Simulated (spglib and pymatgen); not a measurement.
LaInPt4: one structure

```
CELL_PARAMETERS angstrom
      0.00000     3.85122     3.85122
      3.85122     0.00000     3.85122
      3.85122     3.85122     0.00000
ATOMIC_POSITIONS crystal
  La 0.00000 0.00000 0.00000
  In 0.25000 0.25000 0.25000
  Pt 0.62428 0.12716 0.62428
  Pt 0.62428 0.62428 0.12716
  Pt 0.62428 0.62428 0.62428
  Pt 0.12716 0.62428 0.62428
```

Problem. Compute the reciprocal basis b1, b2, b3 (a_i·b_j = 2π δ_ij).

Solution. rows in 1/Å:
```
-0.8157   0.8157   0.8157
 0.8157  -0.8157   0.8157
 0.8157   0.8157  -0.8157
```

Zone volume 2.171 Å⁻³.

Problem. Reduce the Γ-centred 10×10×10 Monkhorst–Pack mesh by symmetry and time reversal: how many points are left?

Solution. 47 of 1000.

Coordinates from mp-1077796 of the Materials Project (computed, not measured). Analysis: spglib and pymatgen, 0.01 Å.
